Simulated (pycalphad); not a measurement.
CALPHAD calculation (pycalphad, COST 507 light-alloy database (1999)), 1 atm. The database dates from 1999; later assessments differ in places, in temperatures and in the compounds included. Phase fractions are per mole of atoms.

Problem. Give the equilibrium state of Al-29Zr (at.%) at 1377 °C.

Solution. 
```
T = 1650.00 K, P = 101325 Pa, N = 1 mol of atoms
G = -123954 J/mol, H = -1169 J/mol, S = 74.42 J/(mol K)  (SER reference)
chemical potentials (J/mol): Al -107370, Zr -164558
phase             fraction      x(Al)      x(Zr)
AL3ZR               0.5200     0.7500     0.2500
AL2ZR               0.4800     0.6667     0.3333
```

Database names, with the compositions (at.%) that they take in these runs: AL3ZR: Al 75 Zr 25; AL2ZR: Al 67 Zr 33.
